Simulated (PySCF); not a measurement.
Gas-phase reaction: AlH₃ + 2 Cl ⇌ AlH₂Cl + HCl

Computed with PySCF and rigid-rotor harmonic-oscillator thermochemistry at 1 bar. † marks an energy on the PBE0/def2-TZVP geometry and frequencies; other levels use their own. CCSD(T) freezes the core. 6-31G* has spherical d functions here. Open shells (unrestricted): Cl (multiplicity 2, electronic degeneracy 6); the rest are closed-shell singlets. Spin-orbit splitting is ignored; it lowers the true energy and changes the entropy of Cl. B3LYP is the form with VWN-RPA correlation. AlH₃, AlH₂Cl: computed as isolated molecules; such fragments, hydroxides, amides, oligomers or adducts are transient or little studied in the gas. CCSD(T) isn't extrapolated to the basis-set limit; its ΔH°(298 K) is -530.4 kJ in def2-SVP and -565.6 kJ in def2-TZVPP. The harmonic model lacks anharmonicity and excited electronic states, which grow with temperature; levels with a mode under 35 cm⁻¹ are left out.

ΔH° and ΔS° at 298 K: B3LYP/6-31G* -530 kJ, -104 J/K; BLYP/def2-TZVP† -553 kJ, -104 J/K; CCSD(T)/def2-SVP† -530 kJ, -104 J/K; CCSD(T)/def2-TZVPP† -566 kJ, -104 J/K.

Question: With the heat capacities included, give log10 K (1 bar) at 500, 600, 800, 1200, 2000 K from B3LYP/6-31G*, BLYP/def2-TZVP†, CCSD(T)/def2-SVP†, CCSD(T)/def2-TZVPP†.

Answer: 
```tsv
T (K)	B3LYP/6-31G*	BLYP/def2-TZVP†	CCSD(T)/def2-SVP†	CCSD(T)/def2-TZVPP†
500	49.9	52.4	50.0	53.6
600	40.7	42.7	40.7	43.8
800	29.1	30.6	29.1	31.4
1200	17.5	18.5	17.5	19.0
2000	8.2	8.7	8.1	9.1
```
